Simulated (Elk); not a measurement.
Elk 10.2.4, DFT, PBE, spin-polarised, all-electron FP-LAPW, Elk's shipped species files: a generated cell (prototype structure at a guessed volume, not a measured phase) of Gd(CuP)2 (space group I4/mmm) (GdCu2P2), 5 atoms, spin-polarised from a ferromagnetic start, ending non-magnetic. Basis and mesh were picked for this test and aren't claimed converged.

```json
{
 "cell": "6.74, 6.74, 6.74 Å; 147.6, 147.6, 46.5°",
 "task": "ground state",
 "xctype": "20",
 "spinpol": "true",
 "reducebf": "0.5",
 "swidth": "0.004 Hartree",
 "k mesh (ngridk)": "8×8×8",
 "maxscl": "100",
 "rgkmax": "7 (default)",
 "empty states an atom (nempty)": "4 (default)",
 "epspot (Hartree)": "1e-06 (default)",
 "epsengy (Hartree)": "0.0001 (default)",
 "k-points after symmetry (for each spin)": "59",
 "largest_matrix_size": "375",
 "valence_states": "102"
}
```

Settings of this run: mixtype = 0, beta0 = 0.3, tefvit = false; 4 threads, 1 BLAS thread.

| loop | total energy (Hartree) | RMS change in potential |
|---|---|---|
| 1 | -15412.2403649 | - |
| 2 | -14980.8060049 | 4.194593981 |
| 3 | -14974.5159802 | 3.990128037 |
| 4 | -16245.4958212 | 4.604543517 |
| 5 | -14856.7832072 | 5.106755760 |
| 6 | -15005.8696525 | 4.822667141 |
| 7 | -15585.1162035 | 5.403597278 |
| 8 | -14509.2766030 | 5.015160020 |
| 9 | -15011.7013308 | 3.182802160 |
| 10 | -15847.5777072 | 3.847591255 |
| 11 | -14643.7706829 | 4.650031076 |
| 12 | -15028.7966621 | 2.039311411 |
| 13 | -15879.8738600 | 3.928104657 |
| 14 | -14673.3319089 | 4.266954471 |
| … | … | … |
| 51 | -15855.1174756 | 3.761384010 |
| 52 | -14657.9978406 | 5.178537429 |
| 53 | -15079.0711739 | 2.579565935 |
| 54 | -15894.1843475 | 3.913773219 |
| 55 | -14668.1663121 | 4.813930407 |
| 56 | -15051.4410973 | 2.109092136 |
| 57 | -15893.3818959 | 3.936889921 |
| 58 | -14679.9081742 | 4.357096331 |
| … | … | … |
| 93 | -14803.1583092 | 7.140549946 |
| 94 | -15032.6256396 | 3.580645257 |
| 95 | -15855.1642085 | 3.761551297 |
| 96 | -14658.0183774 | 5.178792992 |
| 97 | -15079.0910007 | 2.579695941 |
| 98 | -15894.1821708 | 3.913746712 |
| 99 | -14668.1655294 | 4.813942957 |
| 100 | -15051.4419775 | - |

The run ended without self-consistency in 100 loops.

What should be changed so that self-consistency is reached?

One answer among several that fit: mixtype = 1, beta0 = 0.05 (default) (68 self-consistent loops), all else kept. The other changes of this size gave: mixtype = 1, beta0 = 0.01 (86); mixtype = 1, beta0 = 0.1 (not converged). With more settings changed, the fewest of all runs of this system: mixtype = 3 (default), beta0 = not set, mixsdb = 12, broydpm = [0.4, 0.15] (default) (28). Counts are of single runs.
